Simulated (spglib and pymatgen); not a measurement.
```
CELL_PARAMETERS angstrom
      5.16906    -7.51452     0.00000
      5.16906     7.51452     0.00000
     -4.27311     0.00000     6.20073
ATOMIC_POSITIONS crystal
  Sr 0.36496 0.63504 0.75000
  Sr 0.63504 0.36496 0.25000
  La 0.00107 0.99893 0.25000
  La 0.99893 0.00107 0.75000
  I  0.30054 0.94498 0.08832
  I  0.69946 0.05502 0.91168
  I  0.05502 0.69946 0.41168
  I  0.94498 0.30054 0.58832
  I  0.24384 0.36730 0.23864
  I  0.75616 0.63270 0.76136
  I  0.63270 0.75616 0.26136
  I  0.36730 0.24384 0.73864
```

Problem. Give the reciprocal lattice vectors (with 2π) and the volume of the Brillouin zone.

Solution. rows in 1/Å:
```
 0.6078  -0.4181   0.4188
 0.6078   0.4181   0.4188
 0.0000   0.0000   1.0133
```

Zone volume 0.5149 Å⁻³.

Problem. Reduce the Γ-centred 6×6×6 Monkhorst–Pack mesh by symmetry and time reversal: how many points are left?

Solution. 68 of 216.

The structure is the DFT-relaxed one (GGA, GGA+U or r2SCAN) of Materials Project entry mp-30110. Analysis: spglib and pymatgen, 0.01 Å.
